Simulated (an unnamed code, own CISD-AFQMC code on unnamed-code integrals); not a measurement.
HBF, SMILES `[BH-]F` (lower singlet) (charge -1, multiplicity 1). This singlet lies 0.69 eV below the relaxed triplet at the level composite: frozen-core CCSD(T) with HF/aug-cc-pVQZ and the correlation energy extrapolated as X^-3 from aug-cc-pVTZ and aug-cc-pVQZ, plus CCSDT(Q) minus CCSD(T) in aug-cc-pVDZ // PBE0-D3(BJ)/def2-TZVPD (unnamed code).

Cartesian coordinates (Å):
```xyz
3

B     -0.0791     0.5417     0.0000
F      1.0839    -0.2055     0.0000
H     -1.0048    -0.3362     0.0000
```
Charge -1, spin multiplicity 1.

Frozen-core energies in aug-cc-pVDZ from the unnamed code at a geometry from PBE0-D3(BJ)/def2-TZVPD; the HF reference has <S^2> = 0.00 (restricted, and unstable towards unrestricted orbitals) and the T1 diagnostic is 0.017.

| level | energy (Ha) |
|---|---|
| HF | -124.66014 |
| MP2 | -124.96257 |
| CCSD | -124.98151 |

**Question.** Estimate the energies of CCSD(T), CCSDT, phaseless AFQMC, CISD trial (own CISD-AFQMC code on the unnamed code integrals; ±0.40 mHa) and CCSDT(Q), and give each level's difference from CCSDT(Q).

**Answer.** 
| level | energy (Ha) | difference from CCSDT(Q) (mHa) |
|---|---|---|
| MP2 | -124.96257 | 29.35 |
| CCSD | -124.98151 | 10.41 |
| CCSD(T) | -124.99053 | 1.39 |
| CCSDT | -124.99133 | 0.59 |
| phaseless AFQMC, CISD trial (own CISD-AFQMC code on the unnamed code integrals; ±0.40 mHa) | -124.99162 | 0.31 |
| CCSDT(Q) | -124.99192 | 0.00 |
